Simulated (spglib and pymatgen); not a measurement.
Film: ZnAu3, Cmce (No. 64), a = 16.7487 Å, b = 5.6520 Å, c = 5.6327 Å, α = β = γ = 90.00°.

Substrate: SrTiO3, Pm-3m (No. 221), a = b = c = 3.9127 Å, α = β = γ = 90.00°; face (001).

Q: Find a small coincidence cell for low-index faces of ZnAu3 on SrTiO3 (001), and its misfit.

A: This is not unique; one that fits is lattice matching after Zur and McGill, cells up to 250 Å², about 3 % in length and 1 % in angle, strain as put on the film; geometry alone, chemistry at the interface ignored.

```json
[
 {"film face": "(100)", "film meshes": "1", "substrate meshes": "2", "area (Å²)": "30.6", "side 1 (Å)": "5.53", "side 2 (Å)": "5.53", "angle (°)": "90.0", "strain 1 (%)": "-1.8", "strain 2 (%)": "-2.1"},
 {"film face": "(010)", "film meshes": "1", "substrate meshes": "6", "area (Å²)": "91.9", "side 1 (Å)": "5.53", "side 2 (Å)": "16.60", "angle (°)": "90.0", "strain 1 (%)": "-1.8", "strain 2 (%)": "-0.9"},
 {"film face": "(001)", "film meshes": "1", "substrate meshes": "3", "area (Å²)": "45.9", "side 1 (Å)": "5.53", "side 2 (Å)": "8.75", "angle (°)": "71.6", "strain 1 (%)": "-2.1", "strain 2 (%)": "-1.0"},
 {"film face": "(110)", "film meshes": "5", "substrate meshes": "16", "area (Å²)": "244.9", "side 1 (Å)": "5.53", "side 2 (Å)": "44.27", "angle (°)": "90.0", "strain 1 (%)": "-1.8", "strain 2 (%)": "+0.2"}
]
```

SrTiO3: Structure: Materials Project mp-5229, relaxed with DFT.

The structure is the DFT-relaxed one (GGA, GGA+U or r2SCAN) of Materials Project entry mp-1755. By spglib and pymatgen, symprec 0.01 Å.
